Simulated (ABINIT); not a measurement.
**How far to go with the plane-wave cutoff: TiN (I4mm, 2 atoms in the cell)**

```xyz
2
Lattice="0.0000 2.1306 2.1306 2.1306 0.0000 2.1306 2.1306 2.1306 0.0000" Properties=species:S:1:pos:R:3 pbc="T T T"
Ti     0.0000     0.0000     0.0500
N      2.1306     2.1306     2.1306
```

Method: PBEsol, norm-conserving pseudopotentials (PseudoDojo nc-sr-04 PBEsol standard) (plane waves; ABINIT).

Base settings: pseudos = [Ti.upf, N.upf]; ecut = 42 Ha; occopt = 3; tsmear = 0.1 eV; ngkpt = 5 5 5; nshiftk = 1; shiftk = 0 0 0; potentials = PseudoDojo nc-sr-04 PBEsol standard; nband = 14; kptopt = 1.

The second cell is the first with its lattice scaled by 0.98.

The mesh stays at the base's, so the ladder's end is converged at best in this setting alone.

Only quantities that move along the ladder and can be compared are tabulated.

The count of work is k-points × plane waves × bands × iterations; it is no time. Core times come from one kind of shared machine, to one figure; runs under 30 s give none.

The starting cell has typed, rounded lattice constants, without a prior relaxation at this level. Its lattice was rescaled by up to half a per cent. One atom was moved a little off its site on purpose. Spin polarisation is off; with an odd number of electrons in the cell that forces a metal, and a magnetic state may lie lower. In the base run, with a pressure of about -10 GPa the cell is away from its equilibrium volume at this level. Without a gap this mesh is coarse (it stands for a supercell whose shortest vector is 15 Å).

| ecut | free energy less the last step's (meV/atom) | energy of the compressed cell less the first (meV/atom) | pressure (GPa) | largest difference of a force vector from the last step's (eV/Å) | count of work / last | core time / last (rough) |
|---|---|---|---|---|---|---|
| 15 Ha | 6427.44 | -111.22 | -264.14 | 0.095 | 0.049 | – |
| 17 Ha | 3979.19 | 0.57 | -192.49 | 0.226 | 0.059 | – |
| 19 Ha | 2364.37 | 4.73 | -139.04 | 0.014 | 0.076 | – |
| 21 Ha | 1397.60 | -24.15 | -99.85 | 0.176 | 0.096 | – |
| 23 Ha | 797.66 | -10.34 | -70.71 | 0.119 | 0.11 | – |
| 25 Ha | 423.43 | -6.27 | -48.44 | 0.003 | 0.13 | – |
| 29 Ha | 113.39 | -7.54 | -24.39 | 0.024 | 0.16 | – |
| 34 Ha | 12.21 | -7.26 | -12.66 | 0.004 | 0.20 | – |
| 38 Ha | 1.90 | -7.65 | -10.79 | 0.000 | 0.21 | – |
| 42 Ha | 0.79 | -7.56 | -10.47 | 0.000 | 0.27 | – |
| 46 Ha | 0.69 | -7.57 | -10.47 | 0.000 | 0.31 | – |
| 50 Ha | 0.58 | -7.57 | -10.47 | 0.000 | 0.35 | – |
| 57 Ha | 0.44 | -7.57 | -10.46 | 0.000 | 0.42 | – |
| 63 Ha | 0.37 | -7.57 | -10.46 | 0.000 | 0.49 | 0.6 |
| 74 Ha | 0.24 | -7.57 | -10.46 | 0.000 | 0.63 | 0.6 |
| 84 Ha | 0.13 | -7.58 | -10.46 | 0.000 | 0.76 | 0.7 |
| 101 Ha | 0.00 | -7.58 | -10.47 | 0.000 | 1.0 | 1 |

Coarsest ecut that holds the forces within 0.02 eV/Å of the last step, with all finer ones: 34 Ha, at 0.20 of the last step's count of work; the step before is off by 0.024 eV/Å.

Coarsest ecut that holds the free energy within 5 meV/atom of the last step, with all finer ones: 38 Ha, at 0.21 of the last step's count of work; the step before is off by 12 meV/atom.

Coarsest ecut that holds the energy of the compressed cell less the first within 0.2 meV/atom of the last step, with all finer ones: 38 Ha, at 0.21 of the last step's count of work; the step before is off by 0.31 meV/atom.

The energy difference between the two cells stays within 1 meV/atom of the last step's from 29 Ha on, the total only from 42 Ha on: much of the error is common to both cells and cancels.

At the lowest cutoff the pressure lies 254 GPa under the last step's, the usual sign of Pulay stress in an incomplete plane-wave basis.
